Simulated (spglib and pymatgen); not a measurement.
Space group P6/mmm (No. 191); a = b = 5.559 Å, c = 8.525 Å, α = β = 90.00°, γ = 120.00°

```json
[
 {"atom": "Ho", "site": "2e", "symmetry": "6mm", "x": "0.0000", "y": "0.0000", "z": "0.2946"},
 {"atom": "B", "site": "2c", "symmetry": "-6m2", "x": "0.3333", "y": "0.6667", "z": "0.0000"},
 {"atom": "B", "site": "4h", "symmetry": "3m.", "x": "0.3333", "y": "0.6667", "z": "0.3324"},
 {"atom": "Rh", "site": "6i", "symmetry": "2mm", "x": "0.5000", "y": "0.5000", "z": "0.1643"},
 {"atom": "Rh", "site": "3g", "symmetry": "mmm", "x": "0.5000", "y": "0.5000", "z": "0.5000"}
]
```

### Question
Decompose the zone-centre vibrations into irreducible representations and say which are IR or Raman active.

### Answer
Point group 6/mmm, 17 atoms in the primitive cell, 51 modes. Γ = 3A1g + 3B1g + B2g + 4E1g + 3E2g + 5A2u + 2B1u + 3B2u + 7E1u + 3E2u. Acoustic: A2u + E1u. IR active: 4A2u + 6E1u. Raman active: 3A1g + 4E1g + 3E2g. Silent: 3B1g + B2g + 2B1u + 3B2u + 3E2u. (Labels as in phonopy's character tables, standard setting.)

### Question
Can this crystal be polar, piezoelectric or chiral, and how many independent tensor components has it?

### Answer
- Point group: 6/mmm
- Centre of inversion: yes
- Chiral (Sohncke) group: no
- Spontaneous polarisation: forbidden
- Dielectric tensor: 2 independent; non-zero ε11, ε22, ε33
- Piezoelectric tensor: all zero
- Elastic tensor: 5 independent; non-zero C11, C12, C13, C22, C23, C33, C44, C55, C66

(Cartesian frame: a along x, b in the xy plane; Voigt indices.)

The structure is the DFT-relaxed one (GGA, GGA+U or r2SCAN) of Materials Project entry mp-1224217. Worked out with spglib and pymatgen to 0.01 Å.
